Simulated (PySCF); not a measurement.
Gas-phase reaction: SiO2 + i-Si4H10 = c-Si3H6 + 2 H2SiO

Computed with PySCF and rigid-rotor harmonic-oscillator thermochemistry at 1 bar. † marks an energy on the PBE0/def2-TZVP geometry and frequencies; other levels use their own. MP2 and CCSD(T) freeze the core. All species are closed-shell singlets. c-Si3H6, H2SiO: computed as isolated molecules; such fragments, hydroxides, amides, oligomers or adducts are transient or little studied in the gas. MP2 isn't extrapolated to the basis-set limit; its ΔH°(298 K) is 211.0 kJ in def2-SVP and 204.2 kJ in def2-TZVPP. CCSD(T) isn't extrapolated to the basis-set limit. The harmonic model lacks anharmonicity and excited electronic states, which grow with temperature; levels with a mode under 35 cm⁻¹ are left out. Internal rotation in i-Si4H10 is treated as a harmonic vibration of one conformer, which makes the entropy rough. Warning, large T1 diagnostic: H2SiO, SiO2 (CCSD(T)/def2-SVP†).

| level | ΔE electronic, kJ | ΔH°(298 K), kJ | ΔS°(298 K), J/K | ΔG°(2000 K), kJ |
|---|---|---|---|---|
| CCSD(T)/def2-SVP† | 214 | 203 | 137 | -39 |
| MP2/def2-TZVPP† | 215 | 204 | 137 | -38 |
| PBE0/def2-TZVP | 203 | 192 | 137 | -50 |
| r2SCAN/def2-TZVP† | 208 | 197 | 137 | -45 |
| ωB97M-V/def2-TZVP† | 204 | 193 | 137 | -49 |
ΔH° is lowest at PBE0/def2-TZVP and highest at MP2/def2-TZVPP†. No reference value is set beside these.
